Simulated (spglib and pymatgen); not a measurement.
Space group C2/m (No. 12); a = 6.6457 Å, b = 11.5054 Å, c = 6.4938 Å, α = γ = 90.00°, β = 109.37°

| atom | site | symmetry | x | y | z |
|---|---|---|---|---|---|
| Tl | 4g | 2 | 0.0000 | 0.1664 | 0.0000 |
| Cl | 8j | 1 | 0.2545 | 0.3239 | 0.2421 |
| Cl | 4i | m | 0.2248 | 0.0000 | 0.2446 |

Which reflections appear in the electron diffraction pattern down [1 -1 0]?

one of each Friedel pair, out to 0.54 1/Å (kinematic intensities, thin crystal, no double diffraction; above 0.5 % of the strongest):

```tsv
hkl	g (1/Å)	d (Å)	I (%)
001	0.163	6.126	79
110	0.182	5.505	23
1 1 -1	0.206	4.858	19
111	0.277	3.606	11
1 1 -2	0.324	3.086	7.3
002	0.326	3.063	2.7
2 2 -1	0.352	2.839	4.2
220	0.363	2.753	5.8
2 2 -2	0.412	2.429	11
112	0.417	2.397	5.9
221	0.440	2.275	12
1 1 -3	0.470	2.127	5.5
003	0.490	2.042	18
2 2 -3	0.518	1.931	10
3 3 -1	0.521	1.918	100
330	0.545	1.835	26
```

The structure is the DFT-relaxed one (GGA, GGA+U or r2SCAN) of Materials Project entry mp-1206058. Worked out with spglib and pymatgen to 0.01 Å.
